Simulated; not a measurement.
Input and output of a relaxation of the atoms for NiSi2 (I4mm, 3 atoms in the cell).

Level of theory: PBE (plane waves, PAW).

The change in words: one atom moved by 0.15 angstrom; relax: default → atoms; relax.f_tol: default → 0.02 eV/Å. Reference geometry:
```yaml
crystal:
  lattice:
    - [0.00000, 2.69688, 2.69688]
    - [2.69688, 0.00000, 2.69688]
    - [2.69688, 2.69688, 0.00000]
  atoms:
    - { symbol: Si, position: [0.25000, 0.25000, 0.25000] }
    - { symbol: Si, position: [0.75000, 0.75000, 0.75000] }
    - { symbol: Ni, position: [0.00000, 0.00000, 0.00000] }
```

Reference input (self-consistent single point, DFT, PBE, plane waves, default PAW files): basis.ecutwfc = 420 eV; kpoints.mp_grid.grid = 11 11 11; hamiltonian.xc = pbe; hamiltonian.pseudopotentials = {kind: paw} (the program's default PAW files); scf.occupations.method = gaussian; scf.occupations.width = 0.1 eV. This run's input differs from it in these lines:

Input for the program:
```diff
@@ -9,3 +9,3 @@
     - { symbol: Si, position: [0.750000, 0.750000, 0.750000] }
-    - { symbol: Ni, position: [0.000000, 0.000000, 0.000000] }
+    - { symbol: Ni, position: [0.027810, 0.027810, -0.027810] }
 basis:
@@ -23,2 +23,4 @@
     width: 0.1 eV
+relax:
+  f_tol: 0.02
 output:
```

Output (repeated stretches shortened):

```
   [... SCF lines of the steps left out ...]
relax step   1: F+E_penalty+E_count = -7112.27271615 eV  Δ(F+E_penalty+E_count) = +0.000e0 eV  max|allowed force component| = 1.564e0 eV/Å  Δτ_max = 0.0000 Å  (6 SCF iters, dr2 threshold 1.00e-5 eV, accepted)
relax step   2: F+E_penalty+E_count = -7112.33079152 eV  Δ(F+E_penalty+E_count) = -5.808e-2 eV  max|allowed force component| = 1.109e0 eV/Å  Δτ_max = 0.0290 Å  (6 SCF iters, dr2 threshold 1.00e-4 eV, accepted)
relax step   3: F+E_penalty+E_count = -7112.38984700 eV  Δ(F+E_penalty+E_count) = -5.906e-2 eV  max|allowed force component| = 7.416e-3 eV/Å  Δτ_max = 0.0706 Å  (6 SCF iters, dr2 threshold 7.69e-5 eV, accepted)
relax step   4: F+E_penalty+E_count = -7112.38984721 eV  Δ(F+E_penalty+E_count) = -2.013e-7 eV  max|allowed force component| = 7.293e-3 eV/Å  Δτ_max = 0.0000 Å  (6 SCF iters, accepted)
the relaxation is at rest under the 8 symmetry operations that the run kept from its start: a minimum is not shown …
Free energy (F): -7112.389847 eV
Internal energy: -7112.384556 eV  (E = F + TS)
E sigma→0 (E₀):  -7112.387201 eV
Entropy (-TS):   -0.005292 eV (-1.764 meV/atom)
Fermi energy:    13.423187 eV
--- Forces (eV/Å), atoms counted from 1 ---
  atom   1  Si     0.00000000    -0.00000000     0.00364566
  atom   2  Si     0.00000000     0.00000000     0.00364566
  atom   3  Ni     0.00000000     0.00000000    -0.00729375
--- Stress (GPa, compression-positive) ---
        4.409478       0.000000       0.000000
        0.000000       4.409478       0.000000
   [... lines left out ...]
  F+E_penalty+E_count = -7112.38984721 eV   max|allowed force component| = 7.293e-3 eV/Å
  atoms:
    - { symbol: Si, position: [0.259226660059583, 0.259226660059583, 0.240773339940417] }
    - { symbol: Si, position: [0.759226660059583, 0.759226660059583, 0.740773339940417] }
    - { symbol: Ni, position: [0.009356679880834093, 0.009356679880834093, -0.009356679880834093] }
```

The run converged.  The full log also holds: “iter 5 did not close the SCF: its close was put off for the readings that it lacked (scf_convergence_deferred on its scf_iter line)”. The full log also holds: “iter 4 did not close the SCF: its close was put off for the readings that it lacked (scf_convergence_deferred on its scf_iter line)”.

Summary of the result:
```
Item                                                    Result
-----------------------------------------------  -------------
Free energy E − TS (on the zero of these files)  -7112.3898 eV
Fermi level (on the code's own zero)                  13.42 eV
Pressure                                              4.41 GPa
Largest force (vector length)                       0.007 eV/Å
Relaxation steps                                             4
```

The starting cell has typed, rounded lattice constants, without a prior relaxation at this level. Its lattice was rescaled by up to half a per cent. For this run, on top of that: one atom moved by 0.15 angstrom. Spin polarisation is off. The relaxation keeps the symmetry of its start, so its end need not be a minimum. The program's pressure includes its estimate of the finite-basis (Pulay) stress.
